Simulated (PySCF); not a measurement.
Gas-phase reaction: 2 Si + 6 Cl + Si₂H₆ → 2 H₃SiSiCl₃

Energies from PySCF, thermal terms from the rigid-rotor harmonic-oscillator model, ideal gas at 1 bar. † marks an energy on the PBE0/def2-TZVP geometry and frequencies. CCSD(T) freezes the core. Open shells (unrestricted): Si (multiplicity 3), Cl (multiplicity 2); the rest are closed-shell singlets. Spin-orbit splitting is ignored; it lowers the true energy and changes the entropy of Si, Cl. H₃SiSiCl₃: computed as isolated molecules; such fragments, hydroxides, amides, oligomers or adducts are transient or little studied in the gas. CCSD(T) isn't extrapolated to the basis-set limit.

PBE0/def2-SVP† gives ΔH°(298 K) = -2556 kJ.

Problem. What do r2SCAN/def2-TZVP†, CCSD(T)/def2-SVP†, PBE/def2-TZVP† give?

Solution. r2SCAN/def2-TZVP†: -2656 kJ; CCSD(T)/def2-SVP†: -2312 kJ; PBE/def2-TZVP†: -2635 kJ. For scale, ΔH°(298 K) is -2556 kJ at this level, -2652 kJ at ωB97M-V/def2-TZVP†, and runs from -3027 to -1802 kJ over the 18 levels computed.
